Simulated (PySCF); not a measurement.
Gas-phase reaction: 2 TiCl₄ + O₂ + 2 H₂O → 2 TiCl₂(OH)₂ + 4 Cl

Method: PySCF energies (xtb for GFN2) plus ideal-gas RRHO corrections (1 bar). † marks an energy on the PBE0/def2-TZVP geometry and frequencies; other levels use their own. Open shells (unrestricted): O₂ (multiplicity 3), Cl (multiplicity 2); the rest are closed-shell singlets. GFN2 has no spin-polarisation term. Spin-orbit splitting is ignored; it lowers the true energy and changes the entropy of Cl. TiCl₂(OH)₂: computed as isolated molecules; such fragments, hydroxides, amides, oligomers or adducts are transient or little studied in the gas. Warning, point group unlike the PBE0 one: TiCl₂(OH)₂ (GFN2-xTB).

r2SCAN/def2-TZVP† gives ΔH°(298 K) = 476 kJ.

### Question
What do LDA/def2-TZVP†, HF/def2-TZVP†, GFN2-xTB give?

### Answer
LDA/def2-TZVP†: 586 kJ; HF/def2-TZVP†: 151 kJ; GFN2-xTB: 186 kJ. For scale, ΔH°(298 K) is 476 kJ at this level, 426 kJ at ωB97M-V/def2-TZVP†, and runs from 33 to 586 kJ over the 19 levels computed.
